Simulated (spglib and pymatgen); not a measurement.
```cif
data_H36Co3F18O18Si3
_chemical_formula_sum 'Co3 Si3 H36 O18 F18'
_space_group_name_H-M_alt 'R-3 :H'
_space_group_IT_number 148
_space_group_name_Hall '-R 3'
_cell_length_a 9.54958
_cell_length_b 9.54958
_cell_length_c 9.75051
_cell_angle_alpha 90.000
_cell_angle_beta 90.000
_cell_angle_gamma 120.000
loop_
_atom_site_label
_atom_site_type_symbol
_atom_site_symmetry_multiplicity
_atom_site_Wyckoff_symbol
_atom_site_fract_x
_atom_site_fract_y
_atom_site_fract_z
_atom_site_occupancy
Co1 Co 3 a 0.00000 0.00000 0.00000 1
Si1 Si 3 b 0.00000 0.00000 0.50000 1
H1 H 18 f 0.09323 0.29540 0.11073 1
H2 H 18 f 0.18103 0.01825 0.22099 1
O1 O 18 f 0.00552 0.18305 0.12267 1
F1 F 18 f 0.16881 0.06836 0.39798 1
```

### Question
Which lines does a powder of this crystal give with neutron radiation (λ = 1.5401 Å)?

### Answer
Simulated powder pattern, neutron, λ = 1.5401 Å (kinematic, ideal powder, no thermal factors, coherent scattering alone; the 30 strongest lines at most, above 1 %, up to 2θ = 90°):

```csv
2θ (°),d (Å),I/Imax (%),hkl
14.03,6.307,28,(1 0 -1 1)
18.56,4.775,80,(1 1 -2 0)
21.13,4.200,63,(0 1 -1 2)
38.46,2.338,53,(1 0 -1 4)
42.97,2.102,50,(0 3 -3 3)+(3 0 -3 3)
43.56,2.075,56,(3 1 -4 2)+(4 -1 -3 2)
47.18,1.924,100,(4 -2 -2 3)+(2 2 -4 3)
47.23,1.922,40,(3 -1 -2 4)+(2 1 -3 4)
47.73,1.903,40,(0 4 -4 2)
54.90,1.670,85,(1 3 -4 4)+(4 -3 -1 4)
55.47,1.655,26,(1 2 -3 5)+(3 -2 -1 5)
58.43,1.578,55,(1 4 -5 3)+(5 -1 -4 3)
61.90,1.497,24,(5 -2 -3 4)+(3 2 -5 4)
63.26,1.468,39,(6 -1 -5 1)+(5 1 -6 1)
65.63,1.421,18,(6 -5 -1 2)+(1 5 -6 2)
69.95,1.343,48,(2 2 -4 6)+(4 -2 -2 6)
72.03,1.310,26,(3 4 -7 2)+(7 -4 -3 2)
74.49,1.272,30,(3 -1 -2 7)+(2 1 -3 7)
74.76,1.268,24,(5 1 -6 4)+(6 -1 -5 4)
75.25,1.261,38,(5 0 -5 5)
77.79,1.226,22,(5 2 -7 3)+(7 -2 -5 3)
78.20,1.221,25,(7 -1 -6 2)+(6 1 -7 2)
79.23,1.208,40,(4 1 -5 6)+(5 -4 -1 6)
81.34,1.182,29,(1 5 -6 5)+(6 -5 -1 5)
82.07,1.173,30,(8 -5 -3 1)+(3 5 -8 1)
85.25,1.137,18,(3 3 -6 6)+(6 -3 -3 6)
86.60,1.123,17,(5 -2 -3 7)+(3 2 -5 7)
86.82,1.121,26,(4 4 -8 3)+(8 -4 -4 3)
87.22,1.116,18,(2 6 -8 2)+(8 -6 -2 2)
87.33,1.115,42,(7 -4 -3 5)+(3 4 -7 5)
```

Coordinates from mp-24122 of the Materials Project (computed, not measured). (spglib and pymatgen; tolerance 0.01 Å.)
